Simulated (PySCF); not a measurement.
Gas-phase reaction: SiH2F + SiF3 ⇌ 2 SiF2 + 2 H

Method: PySCF energies plus ideal-gas RRHO corrections (1 bar). † marks an energy on the PBE0/def2-TZVP geometry and frequencies; other levels use their own. CCSD(T) freezes the core. 6-31G* has spherical d functions here. Open shells (unrestricted): SiH2F (multiplicity 2), SiF3 (multiplicity 2), H (multiplicity 2); the rest are closed-shell singlets. B3LYP is the form with VWN-RPA correlation. SiH2F: computed as isolated molecules; such fragments, hydroxides, amides, oligomers or adducts are transient or little studied in the gas. CCSD(T) isn't extrapolated to the basis-set limit; its ΔH°(298 K) is 324.7 kJ in def2-SVP and 352.9 kJ in def2-TZVPP. The harmonic model lacks anharmonicity and excited electronic states, which grow with temperature; levels with a mode under 35 cm⁻¹ are left out.

ΔH° and ΔS° at 298 K: B3LYP/6-31G* 346 kJ, 210 J/K; B3LYP/def2-TZVP† 355 kJ, 210 J/K; CCSD(T)/def2-SVP† 325 kJ, 210 J/K; CCSD(T)/def2-TZVPP† 353 kJ, 210 J/K; HF/def2-TZVP† 357 kJ, 210 J/K.

Q: With the heat capacities included, give log10 K (1 bar) at 500, 800, 1200, 1400, 1800 K from B3LYP/6-31G*, B3LYP/def2-TZVP†, CCSD(T)/def2-SVP†, CCSD(T)/def2-TZVPP†, HF/def2-TZVP†.

A: 
```csv
T (K),B3LYP/6-31G*,B3LYP/def2-TZVP†,CCSD(T)/def2-SVP†,CCSD(T)/def2-TZVPP†,HF/def2-TZVP†
500,-25.0,-26.0,-22.8,-25.7,-26.2
800,-11.2,-11.8,-9.8,-11.7,-11.9
1200,-3.5,-3.9,-2.6,-3.8,-4.0
1400,-1.3,-1.6,-0.5,-1.5,-1.7
1800,1.7,1.4,2.3,1.5,1.3
```
